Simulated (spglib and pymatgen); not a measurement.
TlBiF4: one structure

```
CELL_PARAMETERS angstrom
      3.97658     0.00000     0.00000
      0.00000     3.97658     0.00000
      0.00000     0.00000     6.61439
ATOMIC_POSITIONS crystal
  Tl 0.00000 0.00000 0.00000
  Bi 0.50000 0.50000 0.50000
  F  0.50000 0.00000 0.69755
  F  0.50000 0.00000 0.30245
  F  0.00000 0.50000 0.69755
  F  0.00000 0.50000 0.30245
```

Convert this structure to an XYZ file.


```xyz
6
Lattice="3.9766 0.0000 0.0000 0.0000 3.9766 0.0000 0.0000 0.0000 6.6144" Properties=species:S:1:pos:R:3 pbc="T T T"
Tl     0.0000     0.0000     0.0000
Bi     1.9883     1.9883     3.3072
F      1.9883     0.0000     4.6139
F      1.9883     0.0000     2.0005
F      0.0000     1.9883     4.6139
F      0.0000     1.9883     2.0005
```

Structure: Materials Project mp-1216550, relaxed with DFT. By spglib and pymatgen, symprec 0.01 Å.
